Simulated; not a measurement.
Input file for the program: U-B3LYP-D3(BJ)/def2-TZVP on Cl2OW (SMILES [O]=[W]([Cl])[Cl]), 2S+1 = 3, a spin state set in the input, which need not be the lowest. Elements past Kr take the def2 small-core potentials; no spin–orbit coupling.

Input for the program:
```yaml
crystal:
  periodic: [false, false, false]
  atoms:
    - {symbol: W, position_ang: [-0.16405079, -0.13595018, -0.04286551]}
    - {symbol: O, position_ang: [-1.42542367, -1.27168683, -0.29526586]}
    - {symbol: Cl, position_ang: [-0.17379426, 1.98050861, -0.70258826]}
    - {symbol: Cl, position_ang: [1.70528100, -0.50590632, 0.98457548]}
basis:
  gaussian:
    orbitals: def2-TZVP
hamiltonian:
  xc: b3lyp
  dispersion: d3bj
magnetization: {spin_polarized: true, initial_magnetization: 2}
relax: {f_tol: 0.005, max_steps: 120}
```

Program output:

```
WARN dft: RAYON_NUM_THREADS=4 ignored (pool sized by the plan → 4); use --threads N
Functional definition: B3LYP
integrals: 0.07 GiB planned
1070 factors; their error is unknown
mean field: 0.90 GiB planned
mean field evaluation 1: about -28915.9937 eV, gradient 4.9e1 eV
mean field evaluation 2: about -28765.3574 eV, gradient 1.7e2 eV
mean field evaluation 4: about -28924.0615 eV, gradient 9.1e0 eV
mean field evaluation 8: about -28924.4447 eV, gradient 1.5e-1 eV
mean field evaluation 16: about -28924.5191 eV, gradient 1.6e-3 eV
mean field -28924.51905752 eV, -1062.9564696207 hartree, gradient 7.4e-5 eV, S^2 2.012639; 0 other end points of the search recorded, 0 dependent functions left out
the calculation of the forces begins
reference -28924.51930376 eV, -1062.9564786699 hartree; 29, 27 occupied and 116, 118 virtual orbitals, 1070 factors
relax step   1: F+E_penalty+E_count = -28924.76809669 eV  Δ(F+E_penalty+E_count) = +0.000e0 eV  max|allowed force component| = 2.570e0 eV/Å  Δτ_max = 0.0000 Å  (36 SCF iters, accepted)
these checks for a lower state are left out or cut short: starts, cluster_reference, orbital_swaps, neighbouring_geometries, increment
integrals: 0.07 GiB planned
1070 factors; their error is unknown
mean field: 0.89 GiB planned
mean field -28924.79617131 eV, -1062.9666533647 hartree, gradient 1.1e-5 eV, S^2 2.013652; 0 other end points of the search recorded, 0 dependent functions left out
the calculation of the forces begins
reference -28924.79642078 eV, -1062.9666625324 hartree; 29, 27 occupied and 116, 118 virtual orbitals, 1070 factors
relax step   2: F+E_penalty+E_count = -28925.03364819 eV  Δ(F+E_penalty+E_count) = -2.656e-1 eV  max|allowed force component| = 5.650e-1 eV/Å  Δτ_max = 0.1948 Å  (44 SCF iters, accepted)
these checks for a lower state are left out or cut short: starts, cluster_reference, orbital_swaps, neighbouring_geometries, increment
integrals: 0.07 GiB planned
1070 factors; their error is unknown
mean field: 0.89 GiB planned
mean field evaluation 32: about -28924.8243 eV, gradient 7.6e-2 eV
mean field -28924.82426561 eV, -1062.9676858110 hartree, gradient 2.6e-5 eV, S^2 2.012529; 0 other end points of the search recorded, 0 dependent functions left out
the calculation of the forces begins
reference -28924.82451470 eV, -1062.9676949649 hartree; 29, 27 occupied and 116, 118 virtual orbitals, 1070 factors
relax step   3: F+E_penalty+E_count = -28925.06162786 eV  Δ(F+E_penalty+E_count) = -2.798e-2 eV  max|allowed force component| = 1.304e-1 eV/Å  Δτ_max = 0.0795 Å  (43 SCF iters, accepted)
these checks for a lower state are left out or cut short: starts, cluster_reference, orbital_swaps, neighbouring_geometries, increment
integrals: 0.07 GiB planned
1070 factors; their error is unknown
mean field: 0.89 GiB planned
mean field -28924.82439816 eV, -1062.9676906823 hartree, gradient 1.8e-5 eV, S^2 2.012506; 0 other end points of the search recorded, 0 dependent functions left out
the calculation of the forces begins
reference -28924.82464705 eV, -1062.9676998289 hartree; 29, 27 occupied and 116, 118 virtual orbitals, 1070 factors
relax step   4: F+E_penalty+E_count = -28925.06205591 eV  Δ(F+E_penalty+E_count) = -4.281e-4 eV  max|allowed force component| = 5.629e-2 eV/Å  Δτ_max = 0.0211 Å  (38 SCF iters, accepted)
these checks for a lower state are left out or cut short: starts, cluster_reference, orbital_swaps, neighbouring_geometries, increment
integrals: 0.07 GiB planned
1070 factors; their error is unknown
mean field: 0.89 GiB planned
mean field -28924.82481519 eV, -1062.9677060076 hartree, gradient 2.5e-5 eV, S^2 2.012520; 0 other end points of the search recorded, 0 dependent functions left out
the calculation of the forces begins
reference -28924.82506414 eV, -1062.9677151564 hartree; 29, 27 occupied and 116, 118 virtual orbitals, 1070 factors
relax step   5: F+E_penalty+E_count = -28925.06244214 eV  Δ(F+E_penalty+E_count) = -3.862e-4 eV  max|allowed force component| = 2.412e-3 eV/Å  Δτ_max = 0.0102 Å  (40 SCF iters, accepted)
integrals: 0.07 GiB planned
1070 factors; their error is unknown
mean field: 0.89 GiB planned
mean field evaluation 64: about -28924.8248 eV, gradient 1.5e-2 eV
mean field -28924.82481519 eV, -1062.9677060076 hartree, gradient 2.6e-5 eV, S^2 2.012520; 1 other end points of the search recorded, 0 dependent functions left out
the calculation of the forces begins
reference -28924.82506414 eV, -1062.9677151564 hartree; 29, 27 occupied and 116, 118 virtual orbitals, 1070 factors
Total energy: -28925.06269109 eV, -1062.9764477859 hartree
Atom 0 at    -0.114960    -0.074104    -0.034449 Å, force    -0.000376    -0.000323    -0.000102 eV/Å
Atom 1 at    -1.352007    -1.194933    -0.285224 Å, force    -0.000725     0.000283    -0.000432 eV/Å
Atom 2 at    -0.364273     2.061816    -0.821506 Å, force     0.001687    -0.002372     0.001564 eV/Å
Atom 3 at     1.773252    -0.725814     1.085035 Å, force    -0.000586     0.002412    -0.001030 eV/Å
Dipole moment:     0.109590     0.099356     0.022203 e Å
```

The run converged.

Cost: about 40 core-seconds (a rough figure).
